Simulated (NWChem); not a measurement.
```json
[
 {"": "A", "SMILES": "O=CCB(O)F", "formula": "C2H4BFO2", "geometry optimised at": "PBE0/def2-SVP"},
 {"": "B", "SMILES": "CB(F)OC=O", "formula": "C2H4BFO2", "geometry optimised at": "PBE0/def2-SVP"},
 {"": "C", "SMILES": "C/C=N/C#N", "formula": "C3H4N2", "geometry optimised at": "PBE0/def2-SVP"},
 {"": "D", "SMILES": "C1=NCN=C1", "formula": "C3H4N2", "geometry optimised at": "PBE0/def2-SVP"}
]
```

### Question
Rank by dipole moment, lowest first, as NWChem gives it at Hartree-Fock/def2-TZVP. Flexible species stand in one conformer each, which need not be the lowest.

### Answer
B (0.63 D), D (1.64 D), A (3.57 D), C (6.14 D)
